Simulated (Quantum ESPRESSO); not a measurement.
Field gradients of Rb₂YInF₆ from a PBE PAW density (pw.x of a modified build of Quantum ESPRESSO, JTH datasets) with the all-electron reconstruction of Petrilli and co-workers. The input of pw.x:

```
&CONTROL
  calculation = 'scf'
  prefix = 'x'
  pseudo_dir = './pseudo'
  outdir = './out'
  tprnfor = .true.
/
&SYSTEM
  ibrav = 0
  nat = 10
  ntyp = 4
  ecutwfc = 45
  ecutrho = 180
  occupations = 'fixed'
  nbnd = 46
/
&ELECTRONS
  conv_thr = 1e-11
/
ATOMIC_SPECIES
Rb 85.468 Rb.GGA_PBE-JTH.UPF
Y 88.906 Y.GGA_PBE-JTH.UPF
In 114.818 In.GGA_PBE-JTH.UPF
F 18.998 F.GGA_PBE-JTH.UPF
CELL_PARAMETERS angstrom
    0.000000000000     4.818815000000     4.818815000000
    4.818815000000     0.000000000000     4.818815000000
    4.818815000000     4.818815000000     0.000000000000
ATOMIC_POSITIONS crystal
Rb     0.750000000000     0.750000000000     0.750000000000
Rb     0.250000000000     0.250000000000     0.250000000000
Y      0.000000000000     0.000000000000    -0.000000000000
In     0.500000000000     0.500000000000     0.500000000000
F      0.772810000000     0.227190000000     0.227190000000
F      0.227190000000     0.772810000000     0.772810000000
F      0.227190000000     0.772810000000     0.227190000000
F      0.772810000000     0.227190000000     0.772810000000
F      0.227190000000     0.227190000000     0.772810000000
F      0.772810000000     0.772810000000     0.227190000000
K_POINTS automatic
4 4 4 0 0 0
```
The geometry is a computed Materials Project entry, not a measured one. It is Rb2YInF6 in Fm-3m; whether this form has been observed was not checked. Stability against distortions was not tested. Forces on the atoms reach 0.15 eV/Å at this level. The run has no spin polarisation.

Vzz is the sum of three terms, each taken along its main axis: the smooth valence density, the ions (nucleus and frozen core) with the augmentation charges of all other spheres, and the all-electron minus smooth density in the atom's own sphere. The split hangs on the datasets.  Cores are frozen. Against all-electron runs on small test molecules, this scheme's |Vzz| missed by −6 to +4 % (−29 % in KF) on F.

```csv
site,smooth valence density,ions and other spheres,own sphere,Vzz (a.u.)
"F (atoms 5, 6, 7, 8, 9, 10)",-0.346,0.385,(withheld),(withheld)
```

Problem. Fill in the missing entries.

Solution. 
- F (atoms 5, 6, 7, 8, 9, 10), own sphere: 0.101
- F (atoms 5, 6, 7, 8, 9, 10), Vzz (a.u.): 0.140
